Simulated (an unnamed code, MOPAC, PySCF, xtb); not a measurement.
Complex: AsH3 (SMILES [AsH3]) (first 4 atoms) with C3H8 (SMILES CCC); geometry from B3LYP-D3(BJ)/def2-TZVP, rigid monomers moved along the line of their centres of mass till As1···C6 is 3.37 Å.
(charge 0, multiplicity 1):
```xyz
15

As    -0.33782    -0.14149    -0.37312
H      0.04430     0.01413    -1.84203
H      0.72880    -1.20704    -0.14916
H      0.60854     0.97519     0.05119
C      0.61996    -0.84258     4.29238
C      0.13062    -0.28404     2.95893
C     -0.71445     0.97639     3.11902
H      1.22227    -1.74244     4.15395
H      1.23233    -0.10937     4.82322
H     -0.22084    -1.10012     4.94125
H     -0.45267    -1.04828     2.43670
H      0.99147    -0.06701     2.31949
H     -1.06205     1.35176     2.15501
H     -1.59470     0.78107     3.73641
H     -0.14306     1.77268     3.60248
```

Monomers are frozen at their geometry in the pair; levels with a basis set take the counterpoise correction.

The state reached by PM3 isn't checked.

Run with the unnamed code with Gaussian orbitals; MOPAC for PM3 (differences of heats of formation); PySCF for the dispersion terms; xtb for the GFN methods. Values without a source in brackets are computed.

Q: One of these levels gives 15.3 kJ/mol for the interaction energy. Which?
A. PBE-D3(BJ)/def2-TZVPPD
B. GFN1-xTB
C. HF/aug-cc-pVDZ
D. PM3

A: C, HF/aug-cc-pVDZ. The others give 29.2 (PM3), -4.9 (GFN1-xTB), -2.7 (PBE-D3(BJ)/def2-TZVPPD)
